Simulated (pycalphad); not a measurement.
All values are pycalphad results on the COST 507 light-alloy database (1999) (1 atm), not direct measurements. The database dates from 1999; later assessments differ in places, in temperatures and in the compounds included. Phase fractions are per mole of atoms.

Alloy Ti-5.64Fe (at.%). At 1557 °C the liquid holds 6.13 and the BCC_A2 solid 2.05 at.% Fe; the final invariant liquid holds 28.8 at.%.

**Question.** Use the Scheil equation x_L = x₀ f_L^(k−1) with a constant partition coefficient to estimate the liquid left at the invariant point, and compare with a stepwise Scheil-Gulliver run on the full database.

**Answer.** k = 0.33, so f_L = (28.8/5.64)^(1/(k − 1)) ≈ 0.086. The stepwise run (steps of 4 K), in which k changes along the path, leaves 0.030 at 1076 °C.

BCC_A2 is bcc.
